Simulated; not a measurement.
An input for the program (Ge4H (hydrogen-terminated (111) film, 8 layers)):

```yaml
crystal:
  lattice:
    - [4.000810168, 0.0, 0.0]
    - [-2.000405084, 3.4648032412, 0.0]
    - [0.0, 0.0, 50.5]
  atoms:
    - { symbol: Ge, position: [0.3333333333, 0.6666666667, 0.3956564849] }
    - { symbol: Ge, position: [0.0, 0.0, 0.4111404981] }
    - { symbol: Ge, position: [0.0, 0.0, 0.4595415556] }
    - { symbol: Ge, position: [0.6666666667, 0.3333333333, 0.4757361296] }
    - { symbol: Ge, position: [0.6666666667, 0.3333333333, 0.5242638704] }
    - { symbol: Ge, position: [0.3333333333, 0.6666666667, 0.5404584444] }
    - { symbol: Ge, position: [0.3333333333, 0.6666666667, 0.5888595019] }
    - { symbol: Ge, position: [0.0, 0.0, 0.6043435151] }
    - { symbol: H, position: [0.3333333333, 0.6666666667, 0.36490774] }
    - { symbol: H, position: [0.0, 0.0, 0.63509226] }
  periodic: [true, true, false]
kpoints:
  mp_grid: { grid: [6, 6, 1] }
hamiltonian:
  xc: pbesol
  pseudopotentials: { kind: paw, paw: { folder: soft_1 }, xc_functional: pbe }
scf:
  occupations: { method: fixed }
gw:
  n_empty_bands: 402
  ecut_chi: 100
  qp_bands: [v1, c1]
  qp_kpoints: []
  bse:
    transition_bands: [v9, c5]
    qp_source: scissors
    spin: both
    broadening: 0.05
    e_max: 4
    de: 0.05
    n_excitons: 12
    scissors: 0.601
```

```sh
dft run input.yaml --threads 3 --pin off --max-ram 92160MiB --backend cuda --events-out ev --progress --plain --runs-dir out --devices 1 --max-vram 13GiB
```

Question: How long will it take on 1 × NVIDIA H100 80GB HBM3 (shared by 6 runs) with 3 threads of AMD EPYC 7R13 (Zen 3), shared host, and how much memory?

It took 37 s; on shared hardware allow 18 s to 74 s. Peak host memory was 4.1 GiB. The sizes that set the cost: 13837 plane waves a state, 7 irreducible k points, 459 bands summed, 1637 plane waves in the screening, 1620 rows in the electron-hole matrix and 9 SCF cycles.

The kernel grows as the square of the matrix size, and full diagonalisation as its cube.

[Paths, hosts, dates, memory and timing lines, banners, echoed tables and standing remarks are left out of the program output.]

[Logs are printed without paths, hosts, clocks, repeated set-up lines and the standing remarks that a program may print on its own settings, such as how far it seeks lower states.]

[Runs of the session that timed out or met a known fault of the program may be left out.]

[Cells called generated may have been cut or substituted from an entry of the Crystallography Open Database or the Materials Project.]

[Hosts, paths, dates, database ids (printed as entryN), source tags and the programs' standing remarks are cut or masked in the printed files.]
